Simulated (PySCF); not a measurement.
Gas-phase reaction: 3 H3SiNH2 + N + Si2N ⇌ 5 HSiNH2

Computed with PySCF and rigid-rotor harmonic-oscillator thermochemistry at 1 bar. † marks an energy on the PBE0/def2-TZVP geometry and frequencies; other levels use their own. 6-31G* has spherical d functions here. Open shells (unrestricted): N (multiplicity 4), Si2N (multiplicity 2, electronic degeneracy 4); the rest are closed-shell singlets. Spin-orbit splitting is ignored; it lowers the true energy and changes the entropy of Si2N. B3LYP is the form with VWN-RPA correlation. H3SiNH2, HSiNH2: computed as isolated molecules; such fragments, hydroxides, amides, oligomers or adducts are transient or little studied in the gas. The harmonic model lacks anharmonicity and excited electronic states, which grow with temperature; levels with a mode under 35 cm⁻¹ are left out. Internal rotation in H3SiNH2, HSiNH2 is treated as a harmonic vibration of one conformer, which makes the entropy rough.

| level | ΔE electronic, kJ | ΔH°(298 K), kJ | ΔS°(298 K), J/K | ΔG°(1800 K), kJ |
|---|---|---|---|---|
| B3LYP/6-31G* | -199 | -173 | 30 | -189 |
| B3LYP/def2-TZVP† | -207 | -179 | 21 | -177 |
| PBE/def2-TZVP† | -255 | -227 | 21 | -224 |
| PBE0/def2-QZVP† | -203 | -174 | 21 | -172 |
| PBE0/def2-SVP† | -216 | -188 | 21 | -185 |
| r2SCAN/def2-TZVP† | -144 | -116 | 21 | -113 |
| ωB97M-V/def2-TZVP† | -232 | -204 | 21 | -201 |
| ωB97X-V/def2-TZVP† | -196 | -167 | 21 | -165 |
ΔH° is lowest at PBE/def2-TZVP† and highest at r2SCAN/def2-TZVP†. No reference value is set beside these.
